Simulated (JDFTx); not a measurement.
YGe(110) slab cut from bulk YGe (space group Cmcm, indices of the conventional cell, lattice of the Materials Project entry mp-9971, not re-optimised): 8 atoms in 8 planes, a 1x1 cell of 22.83 Å² (|a| = 3.955, |b| = 5.774 Å), 6.9 Å between the outermost planes, Y outermost, slab composition Y4Ge4, cell height 22.9 Å, 6×4×1 k mesh, Fermi smearing 0.01 Ha, no spin polarisation. Whether this polymorph is the ambient one wasn't checked.

Computed with JDFTx (a modified build): PBE, GBRV ultrasoft potentials, plane waves to 20/100 Ha. Vacuum. The outer atoms relax from bulk positions, keeping the cell's symmetry; the lattice is not PBE's own optimum in this code, and that strain can shift the moves by a few hundredths of an ångström. Input:

```
lattice \
  7.4731109324 0.0000000000 0.0000000000 \
  0.0000000000 10.9111465706 0.0000000000 \
  0.0000000000 0.0000000000 43.2747282539
coords-type Lattice
ion Ge 0.7500000000 0.1082743540 -0.1014926990 0
ion Ge 0.2500000000 0.8171741680 -0.0721831610 0
ion Ge 0.7500000000 0.3833384290 0.0721831610 0
ion Ge 0.2500000000 0.0922382420 0.1014926990 0
ion Y 0.7500000000 0.5860988550 -0.1496026500 1
ion Y 0.2500000000 0.3393496670 -0.0240732110 0
ion Y 0.7500000000 0.8611629300 0.0240732110 0
ion Y 0.2500000000 0.6144137410 0.1496026500 1
ion-species pseudo/ge_pbe_v1.4.upf
ion-species pseudo/y_pbe_v1.4.upf
elec-cutoff 20 100
elec-ex-corr gga-PBE
coulomb-interaction Slab 001
coulomb-truncation-embed 0 0 0
kpoint-folding 6 4 1
elec-smearing Fermi 0.01
lcao-params 10
elec-n-bands 66
electronic-scf nIterations 100 energyDiffThreshold 1e-07
ionic-minimize nIterations 10 energyDiffThreshold 1e-5 knormThreshold 4e-4
dump-name vac.$VAR
dump End State Ecomponents EigStats BandEigs Forces ElecDensity IonicPositions Fillings Kpoints Dtot
```

How far do the free atoms of the upper face move along the normal, and how much energy is released?

Y (atom 8) -0.14 Å (positive: outward). The free energy falls by 0.096 eV per cell, 34 mJ/m².
